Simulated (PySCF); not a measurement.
Vertical excitations of a molecule C₄H₅BO₂ from TDA-M06-2X/def2-SVPD (PySCF 2.14.0), as energy in eV (oscillator strength): 2.78 (0.000), 5.33 (0.001), 5.93 (0.255), 6.41 (0.001), 6.71 (0.001), 6.78 (0.005), 6.97 (0.020), 7.29 (0.018), 7.52 (0.000), 7.74 (0.234). Lowest triplet (TDA): 2.25 eV. Geometry: PBE-D3(BJ)/def2-SVP. Other conformers were not sampled.

Question: Which structure fits?
A) C=CC#CB(O)O
B) C=CB1OC=CO1
C) CC(=O)B1C=CO1
D) C=CB1OCC1=O

Answer: D, C=CB1OCC1=O
